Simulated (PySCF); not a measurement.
Gas-phase reaction: GeO + SO ⇌ GeS + 2 O

Method: PySCF energies plus ideal-gas RRHO corrections (1 bar). † marks an energy on the PBE0/def2-TZVP geometry and frequencies; other levels use their own. MP2 and CCSD(T) freeze the core. 6-31G* has spherical d functions here. Open shells (unrestricted): SO (multiplicity 3), O (multiplicity 3); the rest are closed-shell singlets. Spin-orbit splitting is ignored; it lowers the true energy and changes the entropy of O. B3LYP is the form with VWN-RPA correlation. Ge: all electrons, no relativistic terms. MP2 isn't extrapolated to the basis-set limit. CCSD(T) isn't extrapolated to the basis-set limit. Warning, large T1 diagnostic: GeO (CCSD(T)/def2-TZVPP†).

```tsv
level	ΔH°(298 K), kJ
B3LYP/6-31G*	592
CCSD(T)/def2-TZVPP†	599
HF/6-31G*	152
MP2/def2-SVP†	600
MP2/def2-TZVPP†	[?]
PBE/def2-SVP	[?]
PBE/def2-TZVP†	708
r2SCAN/def2-TZVP†	[?]
LDA/def2-TZVP†	[?]
ωB97M-V/def2-TZVP†	627
ωB97X-V/def2-TZVP†	635
```

Problem. Complete the blanks.

Solution. 
- MP2/def2-TZVPP†, ΔH°(298 K), kJ: 676
- PBE/def2-SVP, ΔH°(298 K), kJ: 684
- r2SCAN/def2-TZVP†, ΔH°(298 K), kJ: 651
- LDA/def2-TZVP†, ΔH°(298 K), kJ: 845
